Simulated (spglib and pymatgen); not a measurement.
# K4Nb11Al2O20F in I4/mmm

Space group I4/mmm (No. 139); a = 8.908 Å, b = 8.908 Å, c = 12.837 Å, α = 90.00°, β = 90.00°, γ = 90.00°

```json
[
 {"atom": "K", "site": "8j", "symmetry": "m2m.", "x": "0.1925", "y": "0.5000", "z": "0.0000"},
 {"atom": "Al", "site": "4d", "symmetry": "-4m2", "x": "0.0000", "y": "0.5000", "z": "0.2500"},
 {"atom": "Nb", "site": "16m", "symmetry": "..m", "x": "0.1614", "y": "0.1614", "z": "0.1625"},
 {"atom": "Nb", "site": "2a", "symmetry": "4/mmm", "x": "0.0000", "y": "0.0000", "z": "0.0000"},
 {"atom": "Nb", "site": "4e", "symmetry": "4mm", "x": "0.0000", "y": "0.0000", "z": "0.3153"},
 {"atom": "O", "site": "16m", "symmetry": "..m", "x": "0.1653", "y": "0.1653", "z": "0.3252"},
 {"atom": "O", "site": "16n", "symmetry": ".m.", "x": "0.0000", "y": "0.3391", "z": "0.1663"},
 {"atom": "O", "site": "8h", "symmetry": "m.2m", "x": "0.1697", "y": "0.1697", "z": "0.0000"},
 {"atom": "F", "site": "2b", "symmetry": "4/mmm", "x": "0.0000", "y": "0.0000", "z": "0.5000"}
]
```

**Question.** Decompose the zone-centre vibrations into irreducible representations and say which are IR or Raman active.

**Answer.** Point group 4/mmm, 38 atoms in the primitive cell, 114 modes. Γ = 9A1g + 5A2g + 7B1g + 7B2g + 13Eg + 3A1u + 12A2u + 6B1u + 5B2u + 17Eu. Acoustic: A2u + Eu. IR active: 11A2u + 16Eu. Raman active: 9A1g + 7B1g + 7B2g + 13Eg. Silent: 5A2g + 3A1u + 6B1u + 5B2u. (Labels as in phonopy's character tables, standard setting.)

Coordinates from mp-557200 of the Materials Project (computed, not measured). Worked out with spglib and pymatgen to 0.01 Å.
